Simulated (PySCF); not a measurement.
These are PBE-D3(BJ)/def2-TZVP // PBE0-D3(BJ)/def2-SVP in PySCF values and carry that method's errors. Isolated molecules, 0 K electronic values unless said otherwise. One relaxed conformer stands for a flexible species; it need not be the lowest. Excitations are Tamm–Dancoff values on a coarser integration grid. The basis has no diffuse functions, so Rydberg states are missing or too high.

Reference species: [Ga(H)3(NH3)] (neutral, multiplicity 1).

* **HOMO–LUMO gap**: 5.14 eV
* **LUMO**: -1.08 eV
* **S1 excitation (TDA)**: 5.19 eV

Changed species: [Ga(H)3(O(CH3)2)] (adduct with O(CH3)2; the reference has adduct with NH3).

Problem. What does the change do to the HOMO–LUMO gap, LUMO and S1 excitation (TDA)?

Solution. the HOMO–LUMO gap rises by 0.43 eV, to 5.57 eV; the LUMO rises by 0.32 eV, to -0.76 eV; the S1 excitation (TDA) goes up by 0.51 eV, to 5.70 eV.
